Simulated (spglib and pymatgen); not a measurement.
# KFe₂Se₃ in Cmcm

Space group Cmcm (No. 63); a = 9.110 Å, b = 11.433 Å, c = 5.359 Å, α = 90.00°, β = 90.00°, γ = 90.00°

```csv
atom,site,symmetry,x,y,z
K,4c,m2m,0.0000,0.6664,0.2500
Fe,8e,2..,0.1436,0.0000,0.0000
Se,4c,m2m,0.0000,0.1184,0.2500
Se,8g,..m,0.2169,0.3873,0.2500
```

The cell is strained by +2 % along [110]; perpendicular directions and fractional coordinates are kept.

**Question.** Which space group has the crystal after this change?

**Answer.** Monoclinic, point group 2/m (order 4, from 8), Pearson symbol mP12. Geometry alone; nothing is said of energy. Sites in one of the equivalent settings:

Space group P2₁/m (No. 11); a = 7.3168 Å, b = 5.3595 Å, c = 7.4557 Å, α = γ = 90.00°, β = 103.15°

| atom | site | symmetry | x | y | z |
|---|---|---|---|---|---|
| K | 2e | m | 0.6664 | 0.2500 | 0.3336 |
| Fe | 4f | 1 | 0.1436 | 0.0000 | 0.1436 |
| Se | 2e | m | 0.1184 | 0.2500 | 0.8816 |
| Se | 2e | m | 0.3958 | 0.7500 | 0.1704 |
| Se | 2e | m | 0.1704 | 0.2500 | 0.3958 |

Coordinates from mp-1095516 of the Materials Project (computed, not measured). By spglib and pymatgen, symprec 0.01 Å.
